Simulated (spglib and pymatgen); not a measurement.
Space group C2/c (No. 15); a = 9.8101 Å, b = 8.1403 Å, c = 6.3026 Å, α = 90.00°, β = 126.72°, γ = 90.00°

| atom | site | symmetry | x | y | z |
|---|---|---|---|---|---|
| Eu | 4e | 2 | 0.0000 | 0.2116 | 0.2500 |
| B | 4e | 2 | 0.0000 | 0.2267 | 0.7500 |
| B | 8f | 1 | 0.2310 | 0.4335 | 0.0909 |
| O | 8f | 1 | 0.1038 | 0.1201 | 0.7082 |
| O | 8f | 1 | 0.2121 | 0.5890 | 0.0111 |
| O | 8f | 1 | 0.3995 | 0.1790 | 0.0063 |

Task: Expand the sites to the full conventional cell.

Result: 40 atoms, in fractional coordinates:

| atom | x | y | z |
|---|---|---|---|
| Eu | 0.0000 | 0.2116 | 0.2500 |
| Eu | 0.0000 | 0.7884 | 0.7500 |
| Eu | 0.5000 | 0.2884 | 0.7500 |
| Eu | 0.5000 | 0.7116 | 0.2500 |
| B | 0.0000 | 0.2267 | 0.7500 |
| B | 0.0000 | 0.7733 | 0.2500 |
| B | 0.5000 | 0.2733 | 0.2500 |
| B | 0.5000 | 0.7267 | 0.7500 |
| B | 0.2310 | 0.4335 | 0.0909 |
| B | 0.2310 | 0.5665 | 0.5909 |
| B | 0.2690 | 0.0665 | 0.9091 |
| B | 0.2690 | 0.9335 | 0.4091 |
| B | 0.7310 | 0.0665 | 0.5909 |
| B | 0.7310 | 0.9335 | 0.0909 |
| B | 0.7690 | 0.4335 | 0.4091 |
| B | 0.7690 | 0.5665 | 0.9091 |
| O | 0.1038 | 0.1201 | 0.7082 |
| O | 0.1038 | 0.8799 | 0.2082 |
| O | 0.3962 | 0.3799 | 0.2918 |
| O | 0.3962 | 0.6201 | 0.7918 |
| O | 0.6038 | 0.3799 | 0.2082 |
| O | 0.6038 | 0.6201 | 0.7082 |
| O | 0.8962 | 0.1201 | 0.7918 |
| O | 0.8962 | 0.8799 | 0.2918 |
| O | 0.2121 | 0.4110 | 0.5111 |
| O | 0.2121 | 0.5890 | 0.0111 |
| O | 0.2879 | 0.0890 | 0.4889 |
| O | 0.2879 | 0.9110 | 0.9889 |
| O | 0.7121 | 0.0890 | 0.0111 |
| O | 0.7121 | 0.9110 | 0.5111 |
| O | 0.7879 | 0.4110 | 0.9889 |
| O | 0.7879 | 0.5890 | 0.4889 |
| O | 0.1005 | 0.3210 | 0.9937 |
| O | 0.1005 | 0.6790 | 0.4937 |
| O | 0.3995 | 0.1790 | 0.0063 |
| O | 0.3995 | 0.8210 | 0.5063 |
| O | 0.6005 | 0.1790 | 0.4937 |
| O | 0.6005 | 0.8210 | 0.9937 |
| O | 0.8995 | 0.3210 | 0.5063 |
| O | 0.8995 | 0.6790 | 0.0063 |

Coordinates from mp-22248 of the Materials Project (computed, not measured). By spglib and pymatgen, symprec 0.01 Å.
